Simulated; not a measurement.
Breaking the O3–H4 bond in BH3OSe (SMILES OB[SeH]) (multiplicity 1 held, fragments rigid). Energies count from the point at 0.963 Å.
Geometry at that point (charge 0, multiplicity 1):
```json
[
 {"atom": "B", "x (Å)": "-0.6377", "y (Å)": "0.6443", "z (Å)": "-0.8627"},
 {"atom": "H", "x (Å)": "-1.3256", "y (Å)": "0.1746", "z (Å)": "-1.7107"},
 {"atom": "O", "x (Å)": "-0.5168", "y (Å)": "1.9878", "z (Å)": "-0.8030"},
 {"atom": "H", "x (Å)": "0.0495", "y (Å)": "2.3262", "z (Å)": "-0.1015"},
 {"atom": "Se", "x (Å)": "0.2254", "y (Å)": "-0.6459", "z (Å)": "0.3345"},
 {"atom": "H", "x (Å)": "0.9366", "y (Å)": "0.3349", "z (Å)": "1.1763"}
]
```

R- and RO- levels are restricted; in cc, def2 and unpolarised 6-31G sets they are followed outwards from rest. Unrestricted levels (U-) break spin symmetry where that is lower. Active spaces are followed from a long bond inwards. Levels need not reach the same state.

Frozen-core correlation. Filled d and f shells under p-block atoms count as core.

Programs: an electronic-structure code (Gaussian orbitals).

Energies in kcal/mol.

```json
[
 {"R (Å)": "0.770", "R-MP2/cc-pVDZ": "37.7", "U-MP2/cc-pVDZ": "37.7", "R-SCS-MP2/cc-pVDZ": "37.7", "CASSCF(4,3)/cc-pVDZ": "36.7", "FIC-MRCISD+Q on CASSCF(4,3)/cc-pVDZ": "37.5"},
 {"R (Å)": "0.867", "R-MP2/cc-pVDZ": "7.5", "U-MP2/cc-pVDZ": "7.5", "R-SCS-MP2/cc-pVDZ": "7.5", "CASSCF(4,3)/cc-pVDZ": "7.1", "FIC-MRCISD+Q on CASSCF(4,3)/cc-pVDZ": "7.4"},
 {"R (Å)": "0.963", "R-MP2/cc-pVDZ": "0.0", "U-MP2/cc-pVDZ": "0.0", "R-SCS-MP2/cc-pVDZ": "0.0", "CASSCF(4,3)/cc-pVDZ": "0.0", "FIC-MRCISD+Q on CASSCF(4,3)/cc-pVDZ": "0.0"},
 {"R (Å)": "1.059", "R-MP2/cc-pVDZ": "4.3", "U-MP2/cc-pVDZ": "4.3", "R-SCS-MP2/cc-pVDZ": "4.3", "CASSCF(4,3)/cc-pVDZ": "4.4", "FIC-MRCISD+Q on CASSCF(4,3)/cc-pVDZ": "4.3"},
 {"R (Å)": "1.156", "R-MP2/cc-pVDZ": "14.5", "U-MP2/cc-pVDZ": "14.5", "R-SCS-MP2/cc-pVDZ": "14.4", "CASSCF(4,3)/cc-pVDZ": "14.3", "FIC-MRCISD+Q on CASSCF(4,3)/cc-pVDZ": "14.4"},
 {"R (Å)": "1.300", "R-MP2/cc-pVDZ": "34.0", "U-MP2/cc-pVDZ": "34.0", "R-SCS-MP2/cc-pVDZ": "33.8", "CASSCF(4,3)/cc-pVDZ": "32.6", "FIC-MRCISD+Q on CASSCF(4,3)/cc-pVDZ": "33.5"},
 {"R (Å)": "1.444", "R-MP2/cc-pVDZ": "54.0", "U-MP2/cc-pVDZ": "66.9", "R-SCS-MP2/cc-pVDZ": "53.6", "CASSCF(4,3)/cc-pVDZ": "50.3", "FIC-MRCISD+Q on CASSCF(4,3)/cc-pVDZ": "52.5"},
 {"R (Å)": "1.685", "R-MP2/cc-pVDZ": "82.6", "U-MP2/cc-pVDZ": "100.0", "R-SCS-MP2/cc-pVDZ": "81.8", "CASSCF(4,3)/cc-pVDZ": "72.9", "FIC-MRCISD+Q on CASSCF(4,3)/cc-pVDZ": "77.6"},
 {"R (Å)": "1.926", "R-MP2/cc-pVDZ": "103.4", "U-MP2/cc-pVDZ": "108.6", "R-SCS-MP2/cc-pVDZ": "101.8", "CASSCF(4,3)/cc-pVDZ": "85.8", "FIC-MRCISD+Q on CASSCF(4,3)/cc-pVDZ": "92.8"},
 {"R (Å)": "2.215", "R-MP2/cc-pVDZ": "118.9", "U-MP2/cc-pVDZ": "110.9", "R-SCS-MP2/cc-pVDZ": "116.2", "CASSCF(4,3)/cc-pVDZ": "92.9", "FIC-MRCISD+Q on CASSCF(4,3)/cc-pVDZ": "101.2"},
 {"R (Å)": "2.600", "R-MP2/cc-pVDZ": "127.6", "U-MP2/cc-pVDZ": "111.3", "R-SCS-MP2/cc-pVDZ": "123.0", "CASSCF(4,3)/cc-pVDZ": "95.8", "FIC-MRCISD+Q on CASSCF(4,3)/cc-pVDZ": "104.8"},
 {"R (Å)": "3.082", "R-MP2/cc-pVDZ": "126.6", "U-MP2/cc-pVDZ": "111.3", "R-SCS-MP2/cc-pVDZ": "119.1", "CASSCF(4,3)/cc-pVDZ": "96.5", "FIC-MRCISD+Q on CASSCF(4,3)/cc-pVDZ": "105.8"}
]
```

Doubts at one or more of the structures used: a restricted determinant that unrestricted orbitals would lower (R-MP2/cc-pVDZ, R-SCS-MP2/cc-pVDZ); a spin-contaminated determinant (U-MP2/cc-pVDZ); active orbitals that take no part (CASSCF(4,3)/cc-pVDZ, FIC-MRCISD+Q on CASSCF(4,3)/cc-pVDZ).

The program is a code for electronic structure.
